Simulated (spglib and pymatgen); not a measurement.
# Zr2P2O9 structure problem

Space group C2/m (No. 12); a = 13.758 Å, b = 6.620 Å, c = 10.119 Å, α = γ = 90.00°, β = 131.58°

| atom | site | symmetry | x | y | z |
|---|---|---|---|---|---|
| Zr | 4i | m | 0.0572 | 0.0000 | 0.9021 |
| Zr | 4i | m | 0.3159 | 0.0000 | 0.3648 |
| P | 4i | m | 0.4074 | 0.0000 | 0.1645 |
| P | 4i | m | 0.1703 | 0.0000 | 0.5430 |
| O | 8j | 1 | 0.3150 | 0.3110 | 0.3586 |
| O | 8j | 1 | 0.4301 | 0.1882 | 0.1047 |
| O | 4i | m | 0.4843 | 0.0000 | 0.3659 |
| O | 4i | m | 0.2676 | 0.0000 | 0.0969 |
| O | 4i | m | 0.2728 | 0.0000 | 0.5252 |
| O | 4i | m | 0.0345 | 0.0000 | 0.3583 |
| O | 4i | m | 0.1140 | 0.0000 | 0.1564 |

Question: List the strongest reflections for Mo Kα radiation (λ = 0.71073 Å).

Answer: Simulated powder pattern, Mo Kα, λ = 0.71073 Å (kinematic, ideal powder, no thermal factors, no anomalous dispersion; the 30 strongest lines at most, above 1 %, up to 2θ = 45°):

```csv
2θ (°),I/Imax (%),hkl
7.32,9.2,(110)
7.37,100,(-1 1 1)
11.86,59,(-4 0 2)
12.19,68,(201)
12.33,71,(020)
12.42,37,(-2 0 3)
13.40,12,(310)
15.07,8.2,(112)
16.36,16,(-5 1 3)
17.14,13,(-4 2 2)+(202)
17.37,18,(221)
17.47,32,(-3 1 4)
18.98,20,(-1 3 1)
20.68,20,(-6 0 1)
21.08,7.6,(-6 0 5)
21.65,13,(004)
22.08,7.3,(330)
23.07,12,(-7 1 2)
23.15,8.1,(132)
24.02,12,(-5 3 3)
24.14,11,(-6 2 1)
24.52,11,(402)
24.80,33,(-3 3 4)+(040)
24.98,8.8,(024)+(-4 0 6)
25.42,14,(-1 1 5)
25.92,13,(-7 1 6)
27.72,8.5,(241)
29.08,9.4,(-7 3 2)+(512)
31.01,12,(-1 3 5)
31.42,11,(-7 3 6)
```

Coordinates from mp-560358 of the Materials Project (computed, not measured). Worked out with spglib and pymatgen to 0.01 Å.
